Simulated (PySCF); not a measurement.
Gas-phase reaction: Si(OH)4 + C3H6 (propylene) ⇌ (CH3)3SiOH + 3 O

Energies from PySCF (xtb for GFN2), thermal terms from the rigid-rotor harmonic-oscillator model, ideal gas at 1 bar. † marks an energy on the PBE0/def2-TZVP geometry and frequencies; other levels use their own. 6-31G* has spherical d functions here. Open shells (unrestricted): O (multiplicity 3, electronic degeneracy 9); the rest are closed-shell singlets. GFN2 has no spin-polarisation term. Spin-orbit splitting is ignored; it lowers the true energy and changes the entropy of O. B3LYP is the form with VWN-RPA correlation. The harmonic model lacks anharmonicity and excited electronic states, which grow with temperature; levels with a mode under 35 cm⁻¹ are left out. Internal rotation in Si(OH)4, C3H6 (propylene), (CH3)3SiOH is treated as a harmonic vibration of one conformer, which makes the entropy rough.

ΔH° and ΔS° at 298 K: B3LYP/def2-TZVP† 1533 kJ, 263 J/K; BLYP/def2-TZVP† 1572 kJ, 263 J/K; GFN2-xTB 2657 kJ, 269 J/K; HF/6-31G* 840 kJ, 264 J/K; HF/def2-TZVP† 947 kJ, 263 J/K; PBE0/def2-SVP† 1474 kJ, 263 J/K.

### Question
With the heat capacities included, give log10 K (1 bar) at 500, 600, 1400, 1600, 2000 K from B3LYP/def2-TZVP†, BLYP/def2-TZVP†, GFN2-xTB, HF/6-31G*, HF/def2-TZVP†, PBE0/def2-SVP†.

### Answer
```json
[
 {"T (K)": "500", "B3LYP/def2-TZVP†": "-146.3", "BLYP/def2-TZVP†": "-150.4", "GFN2-xTB": "-263.4", "HF/6-31G*": "-73.8", "HF/def2-TZVP†": "-85.1", "PBE0/def2-SVP†": "-140.1"},
 {"T (K)": "600", "B3LYP/def2-TZVP†": "-119.5", "BLYP/def2-TZVP†": "-122.9", "GFN2-xTB": "-217.1", "HF/6-31G*": "-59.1", "HF/def2-TZVP†": "-68.5", "PBE0/def2-SVP†": "-114.3"},
 {"T (K)": "1400", "B3LYP/def2-TZVP†": "-42.8", "BLYP/def2-TZVP†": "-44.3", "GFN2-xTB": "-84.6", "HF/6-31G*": "-16.9", "HF/def2-TZVP†": "-20.9", "PBE0/def2-SVP†": "-40.6"},
 {"T (K)": "1600", "B3LYP/def2-TZVP†": "-35.6", "BLYP/def2-TZVP†": "-36.9", "GFN2-xTB": "-72.1", "HF/6-31G*": "-12.9", "HF/def2-TZVP†": "-16.5", "PBE0/def2-SVP†": "-33.6"},
 {"T (K)": "2000", "B3LYP/def2-TZVP†": "-25.4", "BLYP/def2-TZVP†": "-26.5", "GFN2-xTB": "-54.7", "HF/6-31G*": "-7.3", "HF/def2-TZVP†": "-10.2", "PBE0/def2-SVP†": "-23.9"}
]
```
